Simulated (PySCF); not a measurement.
Gas-phase reaction: 3 Li + 3 Cl ⇌ Li₃Cl₃

Method: PySCF energies plus ideal-gas RRHO corrections (1 bar). Table values come from the NASA 1993 polynomials. After a fit of one offset per element over all species, the range-separated, M06-2X, PBE0/def2-QZVP and CCSD(T)/def2-TZVPP enthalpies, where run, lie to one side of the table for Li₃Cl₃ (+35 kJ/mol): a fault of the table's entry, another state or a shared error of the levels is possible; this was not checked at source. † marks an energy on the PBE0/def2-TZVP geometry and frequencies; other levels use their own. MP2 and CCSD(T) freeze the core. 6-31G* has spherical d functions here. Open shells (unrestricted): Li (multiplicity 2), Cl (multiplicity 2); the rest are closed-shell singlets. Spin-orbit splitting is ignored; it lowers the true energy and changes the entropy of Cl. B3LYP is the form with VWN-RPA correlation. For Li the outer core is correlated in a valence basis, which is rough. For this reaction the table lies outside the span of B3LYP, CCSD(T), M06-2X, MP2, PBE0, r2SCAN, ωB97M-V, ωB97X-V in their largest bases here; which side is off was not settled. MP2 isn't extrapolated to the basis-set limit. CCSD(T) isn't extrapolated to the basis-set limit. The table's entry may be an old estimate for Li₃Cl₃ (not checked at source).

```csv
level,"ΔH°(298 K), kJ"
table,-1846.5
B3LYP/6-31G*,-1721.6
B3LYP/def2-TZVP†,-1728.2
BLYP/def2-TZVP†,-1707.3
CCSD(T)/def2-TZVPP†,-1725.7
HF/6-31G*,___
MP2/def2-TZVPP†,___
PBE/def2-SVP,-1800.4
PBE/def2-TZVP†,-1735.9
PBE0/def2-SVP†,___
r2SCAN/def2-TZVP†,___
LDA/def2-TZVP†,-1894.4
```

Some entries are withheld; supply them.


- HF/6-31G*, ΔH°(298 K), kJ: -1405.5
- MP2/def2-TZVPP†, ΔH°(298 K), kJ: -1761.6
- PBE0/def2-SVP†, ΔH°(298 K), kJ: -1788.4
- r2SCAN/def2-TZVP†, ΔH°(298 K), kJ: -1757.8
